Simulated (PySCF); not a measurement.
Gas-phase reaction: 2 Se(CH3)2 → CSe2 + C3H6 (propylene) + 6 H

Computed with PySCF and rigid-rotor harmonic-oscillator thermochemistry at 1 bar. † marks an energy on the PBE0/def2-TZVP geometry and frequencies; other levels use their own. 6-31G* has spherical d functions here. Open shells (unrestricted): H (multiplicity 2); the rest are closed-shell singlets. B3LYP is the form with VWN-RPA correlation. Se: all electrons, no relativistic terms. The harmonic model lacks anharmonicity and excited electronic states, which grow with temperature; levels with a mode under 35 cm⁻¹ are left out. Internal rotation in Se(CH3)2, C3H6 (propylene) is treated as a harmonic vibration of one conformer, which makes the entropy rough.

```
level              ΔE electronic, kJ  ΔH°(298 K), kJ  ΔS°(298 K), J/K  ΔG°(1200 K), kJ
-----------------  -----------------  --------------  ---------------  ---------------
B3LYP/def2-TZVP†                1676            1539              615              752
HF/6-31G*                       1426            1275              618              481
HF/def2-TZVP†                   1420            1282              615              495
M06-2X/def2-TZVP†               1697            1559              615              772
PBE0/def2-QZVP†                 1677            1540              615              753
PBE0/def2-SVP†                  1655            1517              615              730
r2SCAN/def2-TZVP†               1665            1527              615              740
```
ΔH° is lowest at HF/6-31G* and highest at M06-2X/def2-TZVP†. No reference value is set beside these.
